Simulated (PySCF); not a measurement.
FH3MoN2S, SMILES [NH]=[Mo]([NH2])([F])=[S], multiplicity 1. Atoms are numbered in the order given.

```xyz
8

Mo    -0.1038    -0.0150    -0.1809
N      0.6494    -0.9713    -1.3831
H      1.3243    -1.6625    -1.7079
S      0.9012    -0.2208     1.6710
F     -1.8920    -0.4951    -0.0309
N      0.0874     1.7803    -0.7961
H      0.4004     2.0364    -1.7279
H      0.0843     2.5810    -0.1685
```
Charge 0, spin multiplicity 1.

Geometry optimised at PBE0-D3(BJ)/def2-SVP. The spin state was assumed, not searched. The structure was generated by enumeration; whether it is a known compound was not checked. The def2 effective core potentials stand for the cores of Mo; spin–orbit coupling is left out. Other conformers were not sampled.

These are B3LYP/def2-TZVP run with PySCF values and carry that method's errors.

```
Property                                                                                                         Value
---------------------------------------------------------------------------------------------  -----------------------
total energy                                                                                        -677.84512 hartree
highest occupied level                                                                                        -7.29 eV
lowest empty level                                                                                            -2.58 eV
orbital gap                                                                                                    4.71 eV
dipole moment                                                                                                   3.38 D
quadrupole, principal values (traceless, Buckingham form, about the centre of nuclear charge)  -12.14, 1.30, 10.84 D·Å
mean static polarisability                                                                       74.8 bohr³ (11.08 Å³)
polarisability, principal values                                                                57.9, 71.8, 94.6 bohr³
```
